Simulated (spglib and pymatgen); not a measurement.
Cs$_{2}$TlBiCl$_{6}$ structure problem

Space group Fm-3m (No. 225); a = b = c = 11.5821 Å, α = β = γ = 90.00°

```csv
atom,site,symmetry,x,y,z
Cs,8c,-43m,0.2500,0.2500,0.2500
Tl,4b,m-3m,0.5000,0.5000,0.5000
Bi,4a,m-3m,0.0000,0.0000,0.0000
Cl,24e,4m.m,0.0000,0.0000,0.2351
```

### Question
List the spots of the zero-order Laue zone for the beam along [211].

### Answer
one of each Friedel pair, out to 0.49 1/Å (kinematic intensities, thin crystal, no double diffraction; above 0.5 % of the strongest):

```
hkl      g (1/Å)  d (Å)  I (%)
-------  -------  -----  -----
1 -1 -1    0.150  6.687    0.8
0 2 -2     0.244  4.095     63
2 -2 -2    0.299  3.343     27
2 0 -4     0.386  2.590    3.7
2 -4 0     0.386  2.590    3.7
3 -3 -3    0.449  2.229    1.2
0 4 -4     0.488  2.047    100
```

Coordinates from mp-1112109 of the Materials Project (computed, not measured). Worked out with spglib and pymatgen to 0.01 Å.
